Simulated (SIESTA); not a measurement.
SIESTA 5.4.2, DFT, PBE, numerical atomic orbitals DZP, PseudoDojo PBE standard norm-conserving (rewritten from UPF to PSML): Cs3BiF6, atoms displaced (from the phase in space group 225, mp-1112606) (F6Cs3Bi), 10 atoms. Basis and mesh were picked for this test and aren't claimed converged.

| Property | Result |
|---|---|
| cell | 7.12, 7.12, 7.12 Å; 60, 60, 60° |
| distance to the nearest atom | 2.12 to 3.51 Å |
| task | scf |
| k mesh | 4×4×4 |
| PAO.BasisSize | DZP |
| PAO.EnergyShift | 0.01 Ry |
| MeshCutoff | 300 Ry |
| ElectronicTemperature | 300 K |
| MaxSCFIterations | 200 |
| SCF.DM.Tolerance | 0.0001 |
| Diag.ParallelOverK | true |
| SolutionMethod | diagon (default) |
| Diag.Algorithm | Divide-and-Conquer (default) |
| SCF.H.Tolerance | 0.001 eV (default) |
| k-points | 44 |
| basis orbitals | 123 |
| electrons | 84 |
| real-space mesh | 64×64×64 |

Settings of this run: SCF.Mixer.Method = linear, SCF.Mixer.Weight = 0.25, SCF.Mixer.History = 6, SCF.Mix = Hamiltonian, SCF.Mix.First = true; 2 ranks.

```tsv
iteration	FreeEng (eV)	dDmax	dHmax (eV)
1	-8157.994794	0.773588	7.274656
2	-8162.772012	0.175429	3.105495
3	-8163.456776	0.070243	1.557455
4	-8163.566115	0.021495	0.848396
5	-8163.596075	0.011824	0.495786
6	-8163.608005	0.007853	0.328632
7	-8163.613341	0.005203	0.221682
8	-8163.615806	0.003446	0.149586
9	-8163.616961	0.002283	0.100855
10	-8163.617506	0.001513	0.067903
11	-8163.617766	0.001065	0.045633
12	-8163.617890	0.000773	0.030600
13	-8163.617950	0.000562	0.020468
14	-8163.617979	0.000409	0.014490
15	-8163.617993	0.000299	0.010608
16	-8163.618000	0.000218	0.007771
17	-8163.618004	0.000160	0.005696
18	-8163.618005	0.000117	0.004178
19	-8163.618006	0.000086	0.003066
20	-8163.618007	0.000063	0.002252
21	-8163.618007	0.000046	0.001655
22	-8163.618007	0.000034	0.001217
23	-8163.618007	0.000025	0.000896
```

It converged after 23 SCF iterations.

**Question.** The cycle is slow. Which setting should be changed?

**Answer.** Several could match; the one computed here: SCF.Mixer.Method = Pulay (10 SCF iterations), all else kept. The first change moves the result by: energy equal as printed, forces (largest component) 0.19 meV/Å, pressure under 0.001 GPa. Counts are of single runs.
